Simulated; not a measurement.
DFT, PBE, plane waves, the program's default PAW files: NaAu(IO3)4, atoms displaced (from the phase in space group 1, mp-1188818) (O12NaI4Au), 18 atoms. Basis and mesh were picked for this test and aren't claimed converged.

```yaml
cell: 5.71, 7.19, 8.29 Å; 105.8, 95.5, 110.3°
distance_to_the_nearest_atom: 1.73 to 2.51 Å
task: single point
k mesh: 4×4×4
hamiltonian.xc: pbe
kind_of_files: paw
scf.occupations.method: fermi_dirac
scf.occupations.width: 0.05 eV
output.forces: true
binding of workers (--pin): off
k-point pools (--kpoint-pools): 1
memory maximum (--max-ram): 8GiB
accuracy: medium (default)
basis.precision: auto (default)
basis.xc_grid: 2 (default)
scf.eigensolver.kind: auto (default)
scf.mixing.algorithm: auto (default)
scf.mixing.preconditioner: auto (default)
scf.convergence.dr2_threshold: 3.00457e-07 (default)
scf.lower_state_search: light (default)
k-points after symmetry: 36
bands_at_the_start: 102
electrons: 168
plane waves at Γ: 5879
cutoff (eV): 420
FFT grid: 40×50×60
symmetry_operations: 1
```

One run each. The counts of a restarted run leave out the earlier run.

All on 4 threads. Base settings, kept where nothing else is said: earlier_run = none (default) (scf.initial_density.chi_scale, scf.initial_density.normalization, checkpoint.read, checkpoint.density_extrapolation, kpoints.initial_grid not set). The settings tried:
- kpoints.initial_grid = auto
- checkpoint.read = first.ck, earlier_run = first_atom_moved_ang=0 orbitals_saved=false scf.convergence.dr2_threshold=0.001
- checkpoint.read = first.ck, earlier_run = first_atom_moved_ang=0.1 orbitals_saved=false, checkpoint.density_extrapolation = none
- checkpoint.read = first.ck, earlier_run = first_atom_moved_ang=0.03 orbitals_saved=true, checkpoint.density_extrapolation = none
- scf.initial_density.chi_scale = 0.1
- checkpoint.read = first.ck, earlier_run = first_atom_moved_ang=0.1 orbitals_saved=false, checkpoint.density_extrapolation = follow_atoms
- checkpoint.read = first.ck, earlier_run = first_atom_moved_ang=0 orbitals_saved=true scf.convergence.dr2_threshold=0.001
- checkpoint.read = first.ck, earlier_run = first_atom_moved_ang=0 orbitals_saved=false kpoints.mp_grid.grid=2×2×2
- checkpoint.read = first.ck, earlier_run = first_atom_moved_ang=0.3 orbitals_saved=false
- checkpoint.read = first.ck, earlier_run = first_atom_moved_ang=0.1 orbitals_saved=false
- checkpoint.read = first.ck, earlier_run = first_atom_moved_ang=0.03 orbitals_saved=false
- scf.initial_density.chi_scale = 0, scf.initial_density.normalization = cell
- the base settings
- checkpoint.read = first.ck, earlier_run = first_atom_moved_ang=0 orbitals_saved=false hamiltonian.xc=lda

Problem. Which settings need the fewest SCF iterations (all cycles of the run, searches included), which the most, and do any fail to converge?

Solution. Fewest SCF iterations (all cycles of the run, searches included), with those close behind: checkpoint.read = first.ck, earlier_run = first_atom_moved_ang=0 orbitals_saved=false kpoints.mp_grid.grid=2×2×2 (5); checkpoint.read = first.ck, earlier_run = first_atom_moved_ang=0 orbitals_saved=false scf.convergence.dr2_threshold=0.001 (6); checkpoint.read = first.ck, earlier_run = first_atom_moved_ang=0 orbitals_saved=true scf.convergence.dr2_threshold=0.001 (6); checkpoint.read = first.ck, earlier_run = first_atom_moved_ang=0.03 orbitals_saved=false (8). Most among those that reach the base run's result: kpoints.initial_grid = auto (16); checkpoint.read = first.ck, earlier_run = first_atom_moved_ang=0.1 orbitals_saved=false, checkpoint.density_extrapolation = none (13); scf.initial_density.chi_scale = 0, scf.initial_density.normalization = cell (13); scf.initial_density.chi_scale = 0.1 (13). All converged.

| setting | SCF iterations (all cycles of the run, searches included) | applications of H to a band | end |
|---|---|---|---|
| checkpoint.read = first.ck, earlier_run = first_atom_moved_ang=0 orbitals_saved=false kpoints.mp_grid.grid=2×2×2 | 5 | 58069 | converged |
| checkpoint.read = first.ck, earlier_run = first_atom_moved_ang=0 orbitals_saved=false scf.convergence.dr2_threshold=0.001 | 6 | 57800 | converged |
| checkpoint.read = first.ck, earlier_run = first_atom_moved_ang=0 orbitals_saved=true scf.convergence.dr2_threshold=0.001 | 6 | 41218 | converged |
| checkpoint.read = first.ck, earlier_run = first_atom_moved_ang=0.03 orbitals_saved=false | 8 | 70627 | converged |
| checkpoint.read = first.ck, earlier_run = first_atom_moved_ang=0.1 orbitals_saved=false | 9 | 73885 | converged |
| checkpoint.read = first.ck, earlier_run = first_atom_moved_ang=0.1 orbitals_saved=false, checkpoint.density_extrapolation = follow_atoms | 9 | 73885 | converged |
| the base settings | 10 | 68455 | converged |
| checkpoint.read = first.ck, earlier_run = first_atom_moved_ang=0.3 orbitals_saved=false | 11 | 92258 | converged |
| checkpoint.read = first.ck, earlier_run = first_atom_moved_ang=0.03 orbitals_saved=true, checkpoint.density_extrapolation = none | 11 | 78058 | converged |
| checkpoint.read = first.ck, earlier_run = first_atom_moved_ang=0 orbitals_saved=false hamiltonian.xc=lda | 11 | 92273 | converged |
| scf.initial_density.chi_scale = 0.1 | 13 | 91350 | converged |
| scf.initial_density.chi_scale = 0, scf.initial_density.normalization = cell | 13 | 90455 | converged |
| checkpoint.read = first.ck, earlier_run = first_atom_moved_ang=0.1 orbitals_saved=false, checkpoint.density_extrapolation = none | 13 | 87835 | converged |
| kpoints.initial_grid = auto | 16 | 70845 | converged |

Keys are those of the program.
